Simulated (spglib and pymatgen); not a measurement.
A powder of Cs$_{2}$YInF$_{6}$ is cubic.

Simulated powder pattern, Cu Kα1, λ = 1.54056 Å (kinematic, ideal powder, no thermal factors, no anomalous dispersion; the 18 strongest lines at most, above 1 %, up to 2θ = 90°):

| 2θ (°) | I/Imax (%) |
|---|---|
| 25.82 | 100 |
| 31.76 | 6.0 |
| 36.83 | 35 |
| 40.27 | 1.0 |
| 45.52 | 42 |
| 53.07 | 23 |
| 59.93 | 20 |
| 63.18 | 1.5 |
| 66.35 | 7.2 |
| 72.46 | 22 |
| 78.37 | 3.3 |
| 84.16 | 11 |
| 89.88 | 9.4 |

**Question.** What lattice and cell parameters give these lines?

**Answer.** With 1/d² = (h² + k² + l²)/a², the values of sin²θ stand in the ratios 8 : 12 : 16 : 19 : 24 : 32 : 40 : 44 : 48 : 56 : 64 : 72 : 80. Centring F, a = 9.753 Å, b = 9.753 Å, c = 9.753 Å, α = 90.00°, β = 90.00°, γ = 90.00°. Lines: 25.82° (220), 31.76° (222), 36.83° (400), 40.27° (331), 45.52° (422), 53.07° (440), 59.93° (620), 63.18° (622), 66.35° (444), 72.46° (642), 78.37° (800), 84.16° (822)+(660), 89.88° (840). The structure behind the pattern has space group Fm-3m (No. 225); the lines alone need not fix it.

Coordinates from mp-1113062 of the Materials Project (computed, not measured). Analysis: spglib and pymatgen, 0.01 Å.
